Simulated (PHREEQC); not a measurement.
Predominance of As at 25 °C: total As 2e-06 mol/kgw, in an inert sodium salt; pH is set by adding NaOH or an inert acid, and the ionic strength runs from 0.10 to 0.24 mol/kgw over the map. No CO2 enters from the air. The second axis is pe, inside the stability field of water, with full redox equilibrium. The run lets Arsenolite, As_native precipitate or redissolve, and no other solid.  Each point names the form that holds most of the As.

Equilibrium calculation in PHREEQC: ion-association model, wateq4f.dat.

Which form predominates at each of these points? (1) pH 13, pe -1 (Eh -0.06 V); (2) pH 1, pe 14 (Eh 0.83 V); (3) pH 4, pe 14 (Eh 0.83 V); (4) pH 5, pe 14 (Eh 0.83 V); (5) pH 8, pe 11 (Eh 0.65 V).

(1) AsO4-3; (2) H3AsO4 (aq); (3) H2AsO4-; (4) H2AsO4-; (5) HAsO4-2.

Phases and species missing from the database can't appear, and slow reactions may keep a real system off this map.
